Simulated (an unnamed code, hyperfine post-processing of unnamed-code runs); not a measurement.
# Li3VBPO7: isotropic lines and sites in a paramagnetic 31P spectrum

Calculated values: DFT, PBEsol+U, plane-wave PAW, default files (PAW set soft_2), collinear spin, scalar-relativistic (unnamed code), contact and point-dipole shifts scaled to 320 K with Θ = 0 K (a pure Curie law); spin-only moments, above the ordering temperature.

```xyz
26
Lattice="5.0581 0.0000 0.0000 0.0000 6.4127 0.0000 -0.8254 0.0000 8.4451" Properties=species:S:1:pos:R:3 pbc="T T T"
V     0.8087    4.8095    2.7115
V     3.4240    1.6032    5.7337
P     0.9918    1.6032    3.5396
P     3.2409    4.8095    4.9055
O     3.0674    1.6032    0.8890
O     0.1439    4.8095    0.7315
O     2.3280    4.8095    1.5134
O     0.6101    0.3956    2.6235
O     0.6101    2.8107    2.6235
O     2.5003    1.6032    3.8517
O     4.0358    4.8095    3.5866
O     0.1969    1.6032    4.8585
O     1.7324    4.8095    4.5935
O     3.6226    3.6019    5.8216
O     3.6226    6.0170    5.8216
O     1.9047    1.6032    6.9318
O     4.0888    1.6032    7.7137
O     1.1653    4.8095    7.5561
B     1.4841    4.8095    0.3684
B     2.7486    1.6032    8.0768
Li    1.0655    1.6032    0.7881
Li    3.5244    6.4338    1.9996
Li    3.5244    3.1852    1.9996
Li    0.7083    3.2274    6.4455
Li    0.7083   -0.0211    6.4455
Li    3.1672    4.8095    7.6570
```

31P MAS at 11.7 T (201.8 MHz), 40 kHz, 320 K; contact and dipolar shift alone, no orbital or quadrupolar part; lines under 1.5 % of the strongest are left out. Lines of the NMR spectrum (strongest = 100):

| position (ppm) | intensity |
| --- | --- |
| 8930.2 | 1.6 |
| 9128.4 | 12 |
| 9326.6 | 100 |
| 9524.8 | 11 |
| 9722.9 | 2.2 |

Q: Find the isotropic shifts among the lines and assign them to the P sites.

Sidebands are spaced by 198 ppm (the spinning rate over the resonance of 201.8 MHz). An isotropic line need not be the tallest: it is the area-weighted centre of its own family of sidebands, and the one that stays put when the rate is changed. Isotropic shifts: 9327 ppm for atom 3 and the 1 atom equivalent to it (4 V through links of 128 to 136° (3) and 147° (1)), reduced anisotropy 230 ppm.

Wall times in the study that this comes from, which may hold more runs than are used here (unnamed code, Li3VBPO7, 26 atoms), all on 4 threads of Intel Xeon Platinum 8259CL at 2.50GHz (Skylake/Cascade Lake), shared host:

| run | level | k-mesh | cutoff | runs | wall time |
| --- | --- | --- | --- | --- | --- |
| relaxation of atoms and fields at the nuclei | PBEsol+U, spin-polarised | 4×3×3 | 420 eV | 1 | 3.2 min |
| SCF and fields at the nuclei | PBEsol+U, spin-polarised | 5×4×3 | 420 eV | 2 | 79 to 91 s each |
| SCF and fields at the nuclei | r2SCAN, spin-polarised | 5×4×3 | 500 eV | 1 | 1.8 min |
| SCF and fields at the nuclei | PBEsol, spin-polarised | 5×4×3 | 420 eV | 1 | 51 s |

[Logs are printed without paths, hosts, clocks, repeated set-up lines and the standing remarks that a program may print on its own settings, such as how far it seeks lower states.]

[Hosts, paths, dates, database ids (printed as entryN), source tags and the programs' standing remarks are cut or masked in the printed files.]
